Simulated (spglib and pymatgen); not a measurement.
# LiFe(SiO₃)₂ in P2₁/c

Space group P2₁/c (No. 14); a = 9.374 Å, b = 8.802 Å, c = 5.335 Å, α = 90.00°, β = 101.93°, γ = 90.00°

| atom | site | symmetry | x | y | z |
|---|---|---|---|---|---|
| Li | 4e | 1 | 0.2477 | 0.9974 | 0.0093 |
| Fe | 4e | 1 | 0.2503 | 0.3527 | 0.0124 |
| Si | 4e | 1 | 0.0478 | 0.8387 | 0.2709 |
| Si | 4e | 1 | 0.5474 | 0.1609 | 0.2909 |
| O | 4e | 1 | 0.3776 | 0.4969 | 0.2292 |
| O | 4e | 1 | 0.6032 | 0.2709 | 0.0813 |
| O | 4e | 1 | 0.1072 | 0.7665 | 0.0263 |
| O | 4e | 1 | 0.3665 | 0.1641 | 0.2277 |
| O | 4e | 1 | 0.1327 | 0.3338 | 0.2944 |
| O | 4e | 1 | 0.1179 | 0.0068 | 0.3022 |

Question: Generate every atomic position in the conventional cell.

Answer: 40 atoms, in fractional coordinates:

```tsv
atom	x	y	z
Li	0.2477	0.5026	0.5093
Li	0.2477	0.9974	0.0093
Li	0.7523	0.0026	0.9907
Li	0.7523	0.4974	0.4907
Fe	0.2503	0.1473	0.5124
Fe	0.2503	0.3527	0.0124
Fe	0.7497	0.6473	0.9876
Fe	0.7497	0.8527	0.4876
Si	0.0478	0.6613	0.7709
Si	0.0478	0.8387	0.2709
Si	0.9522	0.1613	0.7291
Si	0.9522	0.3387	0.2291
Si	0.4526	0.6609	0.2091
Si	0.4526	0.8391	0.7091
Si	0.5474	0.1609	0.2909
Si	0.5474	0.3391	0.7909
O	0.3776	0.0031	0.7292
O	0.3776	0.4969	0.2292
O	0.6224	0.5031	0.7708
O	0.6224	0.9969	0.2708
O	0.3968	0.7291	0.9187
O	0.3968	0.7709	0.4187
O	0.6032	0.2291	0.5813
O	0.6032	0.2709	0.0813
O	0.1072	0.7335	0.5263
O	0.1072	0.7665	0.0263
O	0.8928	0.2335	0.9737
O	0.8928	0.2665	0.4737
O	0.3665	0.1641	0.2277
O	0.3665	0.3359	0.7277
O	0.6335	0.6641	0.2723
O	0.6335	0.8359	0.7723
O	0.1327	0.1662	0.7944
O	0.1327	0.3338	0.2944
O	0.8673	0.6662	0.7056
O	0.8673	0.8338	0.2056
O	0.1179	0.0068	0.3022
O	0.1179	0.4932	0.8022
O	0.8821	0.5068	0.1978
O	0.8821	0.9932	0.6978
```

Structure: Materials Project mp-19061, relaxed with DFT. (spglib and pymatgen; tolerance 0.01 Å.)
